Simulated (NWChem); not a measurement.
# Sb₄ cation, doublet; SMILES of the neutral closed-shell parent [Sb]12[Sb]3[Sb]1[Sb]23

```xyz
4

Sb     1.0852     1.0852    -0.9057
Sb    -1.0852    -1.0852    -0.9057
Sb     1.0852    -1.0852     0.9057
Sb    -1.0852     1.0852     0.9057
```
Atoms are numbered in this order, from 1.

Results from NWChem. Spin-unrestricted. Medium grid unless said otherwise, to which SCAN and Minnesota functionals are sensitive. In the optimisation the excess spin sits in a1 (D2d, its own frame). Coordinates come from a PBE-D3(BJ)/def2-SVP, spin-unrestricted optimisation. No frequency run checked for a minimum. This spin state was assumed; another may lie lower. No stability test was run on the SCF state. def2 effective core potentials on Sb; no spin-orbit coupling. Total energies of different functionals are on different scales.

| level | energy (Ha) | highest occupied level (eV) | lowest empty minus highest occupied level, either spin (eV) | <S²> | relative time |
|---|---|---|---|---|---|
| B3LYP/def2-SVP | -961.1832 | -10.56 | 1.52 | 0.757 | 1 |
| PBE/def2-SVP | -960.8737 | -9.98 | 0.47 | 0.753 | 1 |
| M06-L/def2-SVP | -961.5427 | -9.88 | 0.46 | 0.752 | 1 |
| LC-wPBE (HJS exchange hole, range parameter 0.4 per bohr)/def2-SVP | -960.9629 | -13.03 | 5.95 | 0.785 | 5 |
| PW6B95/def2-SVP | -961.4667 | -10.77 | 1.91 | 0.757 | 1 |
| r2SCAN0/def2-SVP | -961.1197 | -11.11 | 2.21 | 0.770 | 1 |
| SCAN/def2-SVP | -961.2017 | -10.32 | 0.72 | 0.760 | 1 |
| LRC-wPBEh/def2-SVP | -960.9183 | -12.46 | 5.10 | 0.769 | 4 |

Times are rough ratios from one shared machine.
